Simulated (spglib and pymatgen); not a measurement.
Space group Pm-3m (No. 221); a = b = c = 3.6454 Å, α = β = γ = 90.00°

```
atom  site  symmetry       x       y       z
----  ----  --------  ------  ------  ------
Ga      1a      m-3m  0.0000  0.0000  0.0000
Cu      3c    4/mm.m  0.0000  0.5000  0.5000
```

Problem. What layers does a cut along (111) meet, and what is the surface unit cell?

Solution. Surface mesh 5.155 Å × 5.155 Å, angle 120.0°, area 23.02 Å². The stacking repeats (up to a lateral shift) every 2.105 Å. Layers (atoms within 0.1 Å grouped), per mesh:

```json
[
 {"layer": "1", "height (Å)": "0.00", "atoms": "Cu3 Ga", "gap to next (Å)": "2.10"}
]
```

Structure: Materials Project mp-1183995, relaxed with DFT. (spglib and pymatgen; tolerance 0.01 Å.)
